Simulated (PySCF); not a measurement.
Gas-phase reaction: 2 CH3OCH3 + 3 C3H4 (propyne) ⇌ 6 C2H4 + CO2

Method: PySCF energies plus ideal-gas RRHO corrections (1 bar). The comparison is the NASA 1993 polynomial table, which mixes measured and estimated data. † marks an energy on the PBE0/def2-TZVP geometry and frequencies; other levels use their own. MP2 and CCSD(T) freeze the core. All species are closed-shell singlets. MP2 isn't extrapolated to the basis-set limit; its ΔH°(298 K) is -259.2 kJ in def2-SVP and -238.0 kJ in def2-TZVPP. CCSD(T) isn't extrapolated to the basis-set limit; its ΔH°(298 K) is -298.3 kJ in def2-SVP and -276.1 kJ in def2-TZVPP. The harmonic model lacks anharmonicity and excited electronic states, which grow with temperature; levels with a mode under 35 cm⁻¹ are left out. Internal rotation in CH3OCH3 is treated as a harmonic vibration of one conformer, which makes the entropy rough.

```csv
level,"ΔH°(298 K), kJ",minus table,"ΔG°(600 K), kJ"
table,-263.8,-,-411.5
CCSD(T)/def2-SVP†,-298.3,-34.5,-451.7
HF/def2-TZVP†,-318.4,-54.6,-471.9
MP2/def2-TZVPP†,-238.0,25.8,-391.5
PBE/def2-SVP,-268.1,-4.3,-423.0
PBE0/def2-SVP†,-247.6,16.2,-401.0
PBE0/def2-TZVP,-259.6,4.2,-413.1
LDA/def2-TZVP†,-179.5,84.3,-333.0
```
